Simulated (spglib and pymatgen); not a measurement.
## CuHIO$_{4}$ in Pnma

```cif
data_H4Cu4I4O16
_chemical_formula_sum 'Cu4 H4 I4 O16'
_space_group_name_H-M_alt 'Pnma'
_space_group_IT_number 62
_space_group_name_Hall '-P 2ac 2n'
_cell_length_a 10.80679
_cell_length_b 6.80434
_cell_length_c 4.89771
_cell_angle_alpha 90.000
_cell_angle_beta 90.000
_cell_angle_gamma 90.000
loop_
_space_group_symop_operation_xyz
  'x, y, z'
  '-x, -y, -z'
  '-x+1/2, -y, z+1/2'
  'x+1/2, y, -z+1/2'
  'x+1/2, -y+1/2, -z+1/2'
  '-x+1/2, y+1/2, z+1/2'
  '-x, y+1/2, -z'
  'x, -y+1/2, z'
loop_
_atom_site_label
_atom_site_type_symbol
_atom_site_symmetry_multiplicity
_atom_site_Wyckoff_symbol
_atom_site_fract_x
_atom_site_fract_y
_atom_site_fract_z
_atom_site_occupancy
Cu1 Cu 4 a 0.00000 0.00000 0.00000 1
H1 H 4 c 0.01646 0.75000 0.39474 1
I1 I 4 c 0.24533 0.75000 0.00686 1
O1 O 4 c 0.11255 0.25000 0.30515 1
O2 O 8 d 0.33829 0.04796 0.31740 1
O3 O 4 c 0.03460 0.75000 0.19527 1
```

Task: Do the factor-group analysis of the Γ-point phonons.

Result: Point group mmm, 28 atoms in the primitive cell, 84 modes. Γ = 11Ag + 7B1g + 11B2g + 7B3g + 10Au + 14B1u + 10B2u + 14B3u. Acoustic: B1u + B2u + B3u. IR active: 13B1u + 9B2u + 13B3u. Raman active: 11Ag + 7B1g + 11B2g + 7B3g. Silent: 10Au. (Labels as in phonopy's character tables, standard setting.)

The structure is the DFT-relaxed one (GGA, GGA+U or r2SCAN) of Materials Project entry mp-697072. Worked out with spglib and pymatgen to 0.01 Å.
